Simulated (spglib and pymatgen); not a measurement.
Space group P-3m1 (No. 164); a = b = 3.8894 Å, c = 6.0592 Å, α = β = 90.00°, γ = 120.00°

| atom | site | symmetry | x | y | z |
|---|---|---|---|---|---|
| Pr | 2d | 3m. | 0.3333 | 0.6667 | 0.2472 |
| O | 2d | 3m. | 0.6667 | 0.3333 | 0.3544 |
| O | 1a | -3m. | 0.0000 | 0.0000 | 0.0000 |

With the formal charges Pr +3, O -2, give the electrostatic site potentials and the Ewald energy per formula unit.

Ewald energy -148.87 eV per Pr2O3 (-14364 kJ/mol). Potentials: Pr (2d) -29.37 V, O (2d) 20.41 V, O (1a) 19.94 V (zero of potential: the cell average). This is the point-charge term alone, without repulsion, polarisation or covalency.

Structure: Materials Project mp-2063, relaxed with DFT. By spglib and pymatgen, symprec 0.01 Å.
